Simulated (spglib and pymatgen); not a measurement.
Film: Mn3GaC, Pm-3m (No. 221), a = b = c = 3.9767 Å, α = β = γ = 90.00°.

Substrate: MgO, Fm-3m (No. 225), a = b = c = 4.1940 Å, α = β = γ = 90.00°; face (110).

**Question.** How well do low-index faces of Mn3GaC match MgO (110)? Give a small common cell within about 3 % in length and 1 % in angle.

**Answer.** One answer among several that fit: lattice matching after Zur and McGill, cells up to 250 Å², about 3 % in length and 1 % in angle, strain as put on the film; geometry alone, chemistry at the interface ignored.

| film face | film meshes | substrate meshes | area (Å²) | side 1 (Å) | side 2 (Å) | angle (°) | strain 1 (%) | strain 2 (%) |
|---|---|---|---|---|---|---|---|---|
| (001) | none | – | – | – | – | – | – | – |
| (110) | 6 | 11 | 136.8 | 9.84 | 13.91 | 90.0 | +1.0 | +1.0 |
| (111) | 9 | 20 | 248.8 | 16.78 | 17.04 | 60.5 | -0.6 | +1.0 |
| (211) | 6 | 19 | 236.3 | 8.90 | 26.85 | 81.5 | +0.1 | +1.8 |

MgO: Coordinates from mp-1265 of the Materials Project (computed, not measured).

The structure is the DFT-relaxed one (GGA, GGA+U or r2SCAN) of Materials Project entry mp-21313. By spglib and pymatgen, symprec 0.01 Å.
